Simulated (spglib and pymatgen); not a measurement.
Total pair distribution g(r) of the ideal crystal, all pairs weighted alike, broadened by a Gaussian of σ = 0.08 Å:

```json
[
 {"r (Å)": "1.9", "g(r)": "0.00"},
 {"r (Å)": "2.0", "g(r)": "0.02"},
 {"r (Å)": "2.1", "g(r)": "0.56"},
 {"r (Å)": "2.2", "g(r)": "3.16"},
 {"r (Å)": "2.3", "g(r)": "3.76"},
 {"r (Å)": "2.4", "g(r)": "0.95"},
 {"r (Å)": "2.5", "g(r)": "0.34"},
 {"r (Å)": "2.6", "g(r)": "1.85"},
 {"r (Å)": "2.7", "g(r)": "2.51"},
 {"r (Å)": "2.8", "g(r)": "0.72"},
 {"r (Å)": "2.9", "g(r)": "0.04"},
 {"r (Å)": "3.0", "g(r)": "0.00"},
 {"r (Å)": "3.1", "g(r)": "0.00"},
 {"r (Å)": "3.2", "g(r)": "0.00"},
 {"r (Å)": "3.3", "g(r)": "0.11"},
 {"r (Å)": "3.4", "g(r)": "1.05"},
 {"r (Å)": "3.5", "g(r)": "2.45"},
 {"r (Å)": "3.6", "g(r)": "1.67"},
 {"r (Å)": "3.7", "g(r)": "0.55"},
 {"r (Å)": "3.8", "g(r)": "0.93"},
 {"r (Å)": "3.9", "g(r)": "2.72"},
 {"r (Å)": "4.0", "g(r)": "1.86"},
 {"r (Å)": "4.1", "g(r)": "0.52"},
 {"r (Å)": "4.2", "g(r)": "0.17"},
 {"r (Å)": "4.3", "g(r)": "0.04"},
 {"r (Å)": "4.4", "g(r)": "0.29"},
 {"r (Å)": "4.5", "g(r)": "1.15"},
 {"r (Å)": "4.6", "g(r)": "2.01"},
 {"r (Å)": "4.7", "g(r)": "2.93"},
 {"r (Å)": "4.8", "g(r)": "1.90"},
 {"r (Å)": "4.9", "g(r)": "0.34"},
 {"r (Å)": "5.0", "g(r)": "0.02"},
 {"r (Å)": "5.1", "g(r)": "0.14"},
 {"r (Å)": "5.2", "g(r)": "0.84"},
 {"r (Å)": "5.3", "g(r)": "1.22"},
 {"r (Å)": "5.4", "g(r)": "0.60"},
 {"r (Å)": "5.5", "g(r)": "0.28"},
 {"r (Å)": "5.6", "g(r)": "0.55"},
 {"r (Å)": "5.7", "g(r)": "0.89"},
 {"r (Å)": "5.8", "g(r)": "0.48"},
 {"r (Å)": "5.9", "g(r)": "1.22"},
 {"r (Å)": "6.0", "g(r)": "2.42"}
]
```

### Question
To which candidate does the pair distribution belong?
A) LuSF, R-3m, hexagonal axes (No. 166), a = b = 3.9257 Å, c = 24.5663 Å, α = β = 90.00°, γ = 120.00°
B) LuTlS2, R-3m, hexagonal axes (No. 166), a = b = 3.9199 Å, c = 22.5047 Å, α = β = 90.00°, γ = 120.00°
C) CsLuS2, R-3m, hexagonal axes (No. 166), a = b = 3.9880 Å, c = 24.1354 Å, α = β = 90.00°, γ = 120.00°
D) KLuS2, R-3m, hexagonal axes (No. 166), a = b = 3.9433 Å, c = 21.8921 Å, α = β = 90.00°, γ = 120.00°

### Answer
A, LuSF, R-3m, hexagonal axes (No. 166), a = b = 3.9257 Å, c = 24.5663 Å, α = β = 90.00°, γ = 120.00°

Other candidates: KLuS2, DFT-relaxed, Materials Project mp-1007636; CsLuS2, DFT-relaxed, Materials Project mp-561619; LuTlS2, DFT-relaxed, Materials Project mp-1001604.

Structure: Materials Project mp-555850, relaxed with DFT. By spglib and pymatgen, symprec 0.01 Å.
